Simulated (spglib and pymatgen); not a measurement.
# Na$_{10}$SrSn$_{12}$ in I-43m

Space group I-43m (No. 217); a = b = c = 11.2578 Å, α = β = γ = 90.00°

```csv
atom,site,symmetry,x,y,z
Na,12d,-4..,0.0000,0.2500,0.5000
Na,8c,.3m,0.1939,0.1939,0.1939
Sr,2a,-43m,0.0000,0.0000,0.0000
Sn,24g,..m,0.0917,0.0917,0.7201
```

### Question
Expand the sites to the full conventional cell.

### Answer
46 atoms, in fractional coordinates:

```json
[
 {"atom": "Na", "x": "0.0000", "y": "0.2500", "z": "0.5000"},
 {"atom": "Na", "x": "0.0000", "y": "0.5000", "z": "0.2500"},
 {"atom": "Na", "x": "0.0000", "y": "0.5000", "z": "0.7500"},
 {"atom": "Na", "x": "0.0000", "y": "0.7500", "z": "0.5000"},
 {"atom": "Na", "x": "0.2500", "y": "0.0000", "z": "0.5000"},
 {"atom": "Na", "x": "0.2500", "y": "0.5000", "z": "0.0000"},
 {"atom": "Na", "x": "0.5000", "y": "0.0000", "z": "0.2500"},
 {"atom": "Na", "x": "0.5000", "y": "0.0000", "z": "0.7500"},
 {"atom": "Na", "x": "0.5000", "y": "0.2500", "z": "0.0000"},
 {"atom": "Na", "x": "0.5000", "y": "0.7500", "z": "0.0000"},
 {"atom": "Na", "x": "0.7500", "y": "0.0000", "z": "0.5000"},
 {"atom": "Na", "x": "0.7500", "y": "0.5000", "z": "0.0000"},
 {"atom": "Na", "x": "0.1939", "y": "0.1939", "z": "0.1939"},
 {"atom": "Na", "x": "0.1939", "y": "0.8061", "z": "0.8061"},
 {"atom": "Na", "x": "0.3061", "y": "0.3061", "z": "0.6939"},
 {"atom": "Na", "x": "0.3061", "y": "0.6939", "z": "0.3061"},
 {"atom": "Na", "x": "0.6939", "y": "0.3061", "z": "0.3061"},
 {"atom": "Na", "x": "0.6939", "y": "0.6939", "z": "0.6939"},
 {"atom": "Na", "x": "0.8061", "y": "0.1939", "z": "0.8061"},
 {"atom": "Na", "x": "0.8061", "y": "0.8061", "z": "0.1939"},
 {"atom": "Sr", "x": "0.0000", "y": "0.0000", "z": "0.0000"},
 {"atom": "Sr", "x": "0.5000", "y": "0.5000", "z": "0.5000"},
 {"atom": "Sn", "x": "0.0917", "y": "0.0917", "z": "0.7201"},
 {"atom": "Sn", "x": "0.0917", "y": "0.2799", "z": "0.9083"},
 {"atom": "Sn", "x": "0.0917", "y": "0.7201", "z": "0.0917"},
 {"atom": "Sn", "x": "0.0917", "y": "0.9083", "z": "0.2799"},
 {"atom": "Sn", "x": "0.2201", "y": "0.4083", "z": "0.4083"},
 {"atom": "Sn", "x": "0.2201", "y": "0.5917", "z": "0.5917"},
 {"atom": "Sn", "x": "0.2799", "y": "0.0917", "z": "0.9083"},
 {"atom": "Sn", "x": "0.2799", "y": "0.9083", "z": "0.0917"},
 {"atom": "Sn", "x": "0.4083", "y": "0.2201", "z": "0.4083"},
 {"atom": "Sn", "x": "0.4083", "y": "0.4083", "z": "0.2201"},
 {"atom": "Sn", "x": "0.4083", "y": "0.5917", "z": "0.7799"},
 {"atom": "Sn", "x": "0.4083", "y": "0.7799", "z": "0.5917"},
 {"atom": "Sn", "x": "0.5917", "y": "0.2201", "z": "0.5917"},
 {"atom": "Sn", "x": "0.5917", "y": "0.4083", "z": "0.7799"},
 {"atom": "Sn", "x": "0.5917", "y": "0.5917", "z": "0.2201"},
 {"atom": "Sn", "x": "0.5917", "y": "0.7799", "z": "0.4083"},
 {"atom": "Sn", "x": "0.7201", "y": "0.0917", "z": "0.0917"},
 {"atom": "Sn", "x": "0.7201", "y": "0.9083", "z": "0.9083"},
 {"atom": "Sn", "x": "0.7799", "y": "0.4083", "z": "0.5917"},
 {"atom": "Sn", "x": "0.7799", "y": "0.5917", "z": "0.4083"},
 {"atom": "Sn", "x": "0.9083", "y": "0.0917", "z": "0.2799"},
 {"atom": "Sn", "x": "0.9083", "y": "0.2799", "z": "0.0917"},
 {"atom": "Sn", "x": "0.9083", "y": "0.7201", "z": "0.9083"},
 {"atom": "Sn", "x": "0.9083", "y": "0.9083", "z": "0.7201"}
]
```

Coordinates from mp-30253 of the Materials Project (computed, not measured). By spglib and pymatgen, symprec 0.01 Å.
